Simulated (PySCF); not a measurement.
Mg4, SMILES [Mg]12[Mg]3[Mg]1[Mg]23 (connectivity only; charge and spin as stated), neutral, multiplicity 1.

Coordinates come from a PBE0-D3(BJ)/def2-TZVP optimisation.

Two levels are set side by side: TDA-PBE/def2-SVPD (PySCF) and TDA-ωB97X/def2-SVPD (PySCF). Vertical, same geometry. The lowest singlet is HOMO−1→LUMO 84 % with PBE and HOMO−2→LUMO 91 % with the other functional; states are paired by order. Differences are taken from unrounded values.

| quantity | TDA-PBE |
|---|---|
| lowest singlet excitation (eV) | 2.18 |
| lowest triplet excitation (TDA) (eV) | 1.60 |

Question: These are the TDA-PBE values. What does TDA-ωB97X give? (Estimate from the structure and the level; the computed values follow.)

Answer: 
```
quantity                              TDA-ωB97X  TDA-PBE minus TDA-ωB97X
------------------------------------  ---------  -----------------------
lowest singlet excitation (eV)             2.43                    -0.25
lowest triplet excitation (TDA) (eV)       1.81                    -0.21
```

Functionals without exact exchange tend to place singlet excitations lower, as here. Differences between two approximate levels are no errors against the true value.

Rough cost on one machine, each run with all the roots and properties that it gave: TDA-ωB97X against TDA-PBE about 3 times.
